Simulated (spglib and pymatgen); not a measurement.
This cell was written in a non-standard basis with a shifted origin.

```xyz
10
Lattice="0.0000 11.4744 0.0000 0.0000 11.4744 3.7070 6.1564 11.4744 3.7070" Properties=species:S:1:pos:R:3 pbc="T T T"
Pd     4.9116    22.0474     3.9370
Pd     1.8334    16.3102     3.9370
Se     6.0060    23.3139     5.7905
Se     3.8173    20.7808     5.7905
Se     2.9278    15.0436     2.0835
Se     0.7391    17.5767     2.0835
Tl     1.1472    20.2915     3.9370
Tl     2.5196    12.3288     3.9370
Tl     4.2255    18.0660     3.9370
Tl     5.5978    14.5543     3.9370
```

Q: What is the symmetry of this crystal? Give space group, standard cell and sites.

A: Orthorhombic, point group mmm, Pearson symbol oP10; the primitive cell holds 10 atoms. Sites, in one of the equivalent choices of origin:

Space group Pbam (No. 55); a = 6.156 Å, b = 11.474 Å, c = 3.707 Å, α = 90.00°, β = 90.00°, γ = 90.00°

| atom | site | symmetry | x | y | z |
|---|---|---|---|---|---|
| Tl | 4g | ..m | 0.1115 | 0.3470 | 0.0000 |
| Pd | 2a | ..2/m | 0.0000 | 0.0000 | 0.0000 |
| Se | 4h | ..m | 0.1778 | 0.1104 | 0.5000 |

Coordinates from mp-28954 of the Materials Project (computed, not measured). By spglib and pymatgen, symprec 0.01 Å.
